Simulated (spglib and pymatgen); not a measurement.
An unreduced description of a crystal follows.

```
CELL_PARAMETERS angstrom
      0.00000    10.12590     0.00000
      5.06295     0.00000     5.06295
      0.00000    -5.06295    -5.06295
ATOMIC_POSITIONS crystal
  Er 0.80558 0.43160 0.41258
  Er 0.80558 0.93160 0.41258
  Er 0.80558 0.43160 0.91258
  Er 0.30558 0.93160 0.91258
  O  0.96321 0.18160 0.97784
  O  0.39795 0.18160 0.84732
  O  0.21321 0.68160 0.41258
  O  0.64795 0.68160 0.41258
  O  0.64795 0.68160 0.84732
  O  0.21321 0.24686 0.97784
  O  0.21321 0.68160 0.97784
  O  0.39795 0.18160 0.41258
  O  0.96321 0.18160 0.41258
  O  0.39795 0.61634 0.84732
  O  0.96321 0.74686 0.97784
  O  0.93058 0.68160 0.41258
  O  0.64795 0.11634 0.84732
  O  0.68058 0.18160 0.41258
  Pt 0.30558 0.93160 0.41258
  Pt 0.30558 0.43160 0.41258
  Pt 0.30558 0.43160 0.91258
  Pt 0.80558 0.93160 0.91258
```

Determine the space group and list the independent atoms.

Cubic, point group m-3m, Pearson symbol cF88; the primitive cell holds 22 atoms. Sites, in one of the equivalent choices of origin:

Space group Fd-3m, origin choice 1 (No. 227); a = 10.126 Å, b = 10.126 Å, c = 10.126 Å, α = 90.00°, β = 90.00°, γ = 90.00°

```tsv
atom	site	symmetry	x	y	z
Er	16c	.-3m	0.1250	0.1250	0.1250
Pt	16d	.-3m	0.6250	0.6250	0.6250
O	48f	2.mm	0.0000	0.0000	0.2826
O	8a	-43m	0.0000	0.0000	0.0000
```

Structure: Materials Project mp-756440, relaxed with DFT. (spglib and pymatgen; tolerance 0.01 Å.)
